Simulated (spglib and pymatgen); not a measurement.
A powder of TbB₂Ir₃ is hexagonal.

Simulated powder pattern, Cu Kα1, λ = 1.54056 Å (kinematic, ideal powder, no thermal factors, no anomalous dispersion; the 18 strongest lines at most, above 1 %, up to 2θ = 90°):

```
2θ (°)  I/Imax (%)
------  ----------
18.82          2.0
28.30           22
34.21           60
38.18          100
43.94           34
48.20           36
58.53           10
59.60           25
66.48           10
69.01           19
72.05           32
76.19          8.9
79.33           11
81.71           12
88.58          7.0
```

**Question.** Assign Miller indices and find the cell.

**Answer.** Centring P, a = 5.439 Å, b = 5.439 Å, c = 3.151 Å, α = 90.00°, β = 90.00°, γ = 120.00°. Lines: 18.82° (1 0 -1 0), 28.30° (0001), 34.21° (1 0 -1 1), 38.18° (2 0 -2 0), 43.94° (1 1 -2 1), 48.20° (2 0 -2 1), 58.53° (0002), 59.60° (2 1 -3 1), 66.48° (3 0 -3 1), 69.01° (2 2 -4 0), 72.05° (2 0 -2 2), 76.19° (2 2 -4 1), 79.33° (3 1 -4 1), 81.71° (4 0 -4 0), 88.58° (4 0 -4 1). The structure behind the pattern has space group P6/mmm (No. 191); the lines alone need not fix it.

Coordinates from mp-1025075 of the Materials Project (computed, not measured). (spglib and pymatgen; tolerance 0.01 Å.)
